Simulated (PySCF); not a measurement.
H4O4Zr, charge -1, doublet, at a GFN2-xTB geometry of the parent state (such geometries of metal compounds can be far from the true shape) (a state made from the parent by changing its charge; the spin is typed, not shown lowest) (core potentials on Zr) (in this run its highest filled SCF level lies above zero, so its values depend strongly on the basis, on diffuse functions most of all); B3LYP/def2-SV(P) run with PySCF.

Input for PySCF:
```python
from pyscf import gto, scf, dft

mol = gto.M(
    atom='''
Zr   -0.000000   -0.000000    0.000000
O     1.497815   -0.632841   -0.965485
H     2.391839   -0.491399   -0.624992
O     0.634016    0.493746    1.711823
H     0.343261    1.321480    2.118689
O    -0.849443    1.528650   -0.719566
H    -1.701134    1.445697   -1.170080
O    -1.282388   -1.389555   -0.026771
H    -1.033967   -2.275778   -0.323617
''',
    basis='def2-sv(p)',
    ecp={'Zr': 'def2-sv(p)'},
    charge=-1,
    spin=1,
    verbose=4,
)

mf = dft.UKS(mol)
mf.xc = 'b3lyp'
mf.kernel()
mf.analyze()
```

What the program printed (banner, timings and long lists left out):

```
PySCF version 2.14.0

[INPUT] verbose = 4
[INPUT] num. atoms = 9
[INPUT] num. electrons = 49
[INPUT] charge = -1
[INPUT] spin (= nelec alpha-beta = 2S) = 1
[INPUT] symmetry False subgroup None
[INPUT] Mole.unit = angstrom
[INPUT] Symbol           X                Y                Z      unit          X                Y                Z       unit  Magmom
[...]
nuclear repulsion = 216.032102428318
number of shells = 42
number of NR pGTOs = 162
number of NR cGTOs = 88
basis = def2-sv(p)
ecp = {'Zr': 'def2-sv(p)'}

******** <class 'pyscf.dft.uks.UKS'> ********
method = UKS
initial guess = minao
damping factor = 0
level_shift factor = 0
DIIS = <class 'pyscf.scf.diis.CDIIS'>
diis_start_cycle = 1
diis_space = 8
diis_damp = 0
SCF conv_tol = 1e-09
SCF conv_tol_grad = None
SCF max_cycles = 50
direct_scf = True
direct_scf_tol = 1e-13
number electrons alpha = 25  beta = 24
XC library pyscf.dft.libxc version 7.1.2
    S. Lehtola, C. Steigemann, M. J. T. Oliveira, and M. A. L. Marques,  SoftwareX 7, 1–5 (2018)
XC functionals = b3lyp
    P. J. Stephens, F. J. Devlin, C. F. Chabalowski, and M. J. Frisch,  J. Phys. Chem. 98, 11623 (1994)
radial grids:
    Treutler-Ahlrichs [JCP 102, 346 (1995); DOI:10.1063/1.469408] (M4) radial grids

becke partition: Becke, JCP 88, 2547 (1988); DOI:10.1063/1.454033
pruning grids: <function nwchem_prune>
grids dens level: 3
symmetrized grids: False
atomic radii adjust function: <function treutler_atomic_radii_adjust>
small_rho_cutoff = 0
Set gradient conv threshold to 3.16228e-05
tot grids = 117952
init E= -344.315808834038

cycle= 1 E= -349.438002104897  delta_E= -5.12  |g|= 1.23  |ddm|= 3.31

cycle= 2 E= -348.220083741971  delta_E= 1.22  |g|= 2.09  |ddm|=    7
cycle= 3 E= -350.205608538776  delta_E= -1.99  |g|= 0.363  |ddm|= 4.07
cycle= 4 E= -350.264466916096  delta_E= -0.0589  |g|= 0.17  |ddm|= 0.71
cycle= 5 E= -350.275833318794  delta_E= -0.0114  |g|= 0.015  |ddm|= 0.183
cycle= 6 E= -350.275964961289  delta_E= -0.000132  |g|= 0.00262  |ddm|= 0.0544
cycle= 7 E= -350.275969978563  delta_E= -5.02e-06  |g|= 0.000241  |ddm|= 0.0154
cycle= 8 E= -350.275970087723  delta_E= -1.09e-07  |g|= 0.000182  |ddm|= 0.00354
cycle= 9 E= -350.275970098313  delta_E= -1.06e-08  |g|= 0.000143  |ddm|= 0.000483
cycle= 10 E= -350.275970108986  delta_E= -1.07e-08  |g|= 1.11e-05  |ddm|= 0.000343
cycle= 11 E= -350.275970109171  delta_E= -1.85e-10  |g|= 4.4e-06  |ddm|= 8.09e-05
Extra cycle  E= -350.275970109162  delta_E= 9.21e-12  |g|= 7.65e-06  |ddm|= 1.59e-05
converged SCF energy = -350.275970109162  <S^2> = 0.75018917  2S+1 = 2.0001892
**** SCF Summaries ****
Total Energy =                        -350.275970109162131
Nuclear Repulsion Energy =             216.032102428318353
One-electron Energy =                 -934.786153254562578
Two-electron Energy =                  368.478080717082094
Two-electron Coulomb Energy =          410.586014456073883
DFT Exchange-Correlation Energy =      -42.107933738991782
**** MO energy ****
                             alpha | beta                alpha | beta
[...]
spin_pop of  0 Zr 4s        0.00007
spin_pop of  0 Zr 5s        0.50675
spin_pop of  0 Zr 6s        0.19611
spin_pop of  0 Zr 7s        0.03442
spin_pop of  0 Zr 8s        0.00708
spin_pop of  0 Zr 4px       0.00001
spin_pop of  0 Zr 4py      -0.00002
spin_pop of  0 Zr 4pz      -0.00004
spin_pop of  0 Zr 5px      -0.00008
spin_pop of  0 Zr 5py       0.00007
spin_pop of  0 Zr 5pz       0.00009
spin_pop of  0 Zr 6px       0.00057
spin_pop of  0 Zr 6py       0.00098
spin_pop of  0 Zr 6pz       0.00091
spin_pop of  0 Zr 4dxy      0.00251
spin_pop of  0 Zr 4dyz      0.00172
spin_pop of  0 Zr 4dz^2     0.00112
spin_pop of  0 Zr 4dxz     -0.00038
spin_pop of  0 Zr 4dx2-y2    0.00091
spin_pop of  0 Zr 5dxy      0.00073
spin_pop of  0 Zr 5dyz      0.00081
spin_pop of  0 Zr 5dz^2     0.00073
spin_pop of  0 Zr 5dxz      0.00052
spin_pop of  0 Zr 5dx2-y2    0.00035
spin_pop of  1 O 1s        0.00000
spin_pop of  1 O 2s        0.02826
spin_pop of  1 O 3s        0.00606
spin_pop of  1 O 2px      -0.00002
spin_pop of  1 O 2py      -0.00024
spin_pop of  1 O 2pz       0.00008
spin_pop of  1 O 3px       0.00097
spin_pop of  1 O 3py       0.00037
spin_pop of  1 O 3pz       0.00085
spin_pop of  1 O 3dxy      0.00001
spin_pop of  1 O 3dyz      0.00001
spin_pop of  1 O 3dz^2     0.00001
spin_pop of  1 O 3dxz      0.00001
spin_pop of  1 O 3dx2-y2    0.00008
spin_pop of  2 H 1s        0.02148
spin_pop of  2 H 2s        0.00280
spin_pop of  3 O 1s        0.00000
spin_pop of  3 O 2s        0.02863
spin_pop of  3 O 3s        0.00618
spin_pop of  3 O 2px       0.00045
spin_pop of  3 O 2py      -0.00066
spin_pop of  3 O 2pz       0.00005
spin_pop of  3 O 3px       0.00040
spin_pop of  3 O 3py       0.00007
spin_pop of  3 O 3pz       0.00172
spin_pop of  3 O 3dxy      0.00001
spin_pop of  3 O 3dyz      0.00005
spin_pop of  3 O 3dz^2     0.00003
spin_pop of  3 O 3dxz      0.00001
spin_pop of  3 O 3dx2-y2    0.00001
spin_pop of  4 H 1s        0.02124
spin_pop of  4 H 2s        0.00282
spin_pop of  5 O 1s        0.00000
spin_pop of  5 O 2s        0.02825
spin_pop of  5 O 3s        0.00604
spin_pop of  5 O 2px      -0.00095
spin_pop of  5 O 2py       0.00093
spin_pop of  5 O 2pz      -0.00012
spin_pop of  5 O 3px       0.00024
spin_pop of  5 O 3py       0.00166
spin_pop of  5 O 3pz       0.00032
spin_pop of  5 O 3dxy      0.00002
spin_pop of  5 O 3dyz      0.00003
spin_pop of  5 O 3dz^2     0.00001
spin_pop of  5 O 3dxz      0.00006
spin_pop of  5 O 3dx2-y2    0.00000
spin_pop of  6 H 1s        0.02170
spin_pop of  6 H 2s        0.00291
spin_pop of  7 O 1s        0.00000
spin_pop of  7 O 2s        0.02900
spin_pop of  7 O 3s        0.00628
spin_pop of  7 O 2px       0.00116
spin_pop of  7 O 2py       0.00033
spin_pop of  7 O 2pz      -0.00159
spin_pop of  7 O 3px       0.00122
spin_pop of  7 O 3py       0.00082
spin_pop of  7 O 3pz       0.00016
spin_pop of  7 O 3dxy      0.00003
spin_pop of  7 O 3dyz      0.00000
spin_pop of  7 O 3dz^2     0.00005
spin_pop of  7 O 3dxz      0.00000
spin_pop of  7 O 3dx2-y2    0.00003
spin_pop of  8 H 1s        0.02102
spin_pop of  8 H 2s        0.00272
In total            25.00000 | 24.00000

WARN: System has nonzero charge -1; the dipole moment is origin-dependent.
Location of origin: [0. 0. 0.]

Dipole moment(X, Y, Z, Debye): -0.00035,  0.00061,  0.00064
```
